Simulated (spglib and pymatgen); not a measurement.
SrSeO4: one structure

SrSeO₄: monoclinic, a = 6.8788 Å, b = 7.3607 Å, c = 8.6774 Å, α = 90.00°, β = 127.12°, γ = 90.00°.

Task: Give the spacings of the planes (223) and (331) and the angle between them.

Result: d(223) = 1.307 Å, d(331) = 1.311 Å, angle between normals 20.2°; both lie in the zone [-1 1 0].

Task: Give the spacings of the planes (302) and (113) and the angle between them.

Result: d(302) = 1.320 Å, d(113) = 1.727 Å, angle between normals 24.2°; both lie in the zone [-2 -7 3].

Task: Give the spacings of the planes (2 -1 2) and (-1 3 2) and the angle between them.

Result: d(2 -1 2) = 1.662 Å, d(-1 3 2) = 2.135 Å, angle between normals 91.3°; both lie in the zone [-8 -6 5].

Structure: Materials Project mp-4092, relaxed with DFT. Analysis: spglib and pymatgen, 0.01 Å.
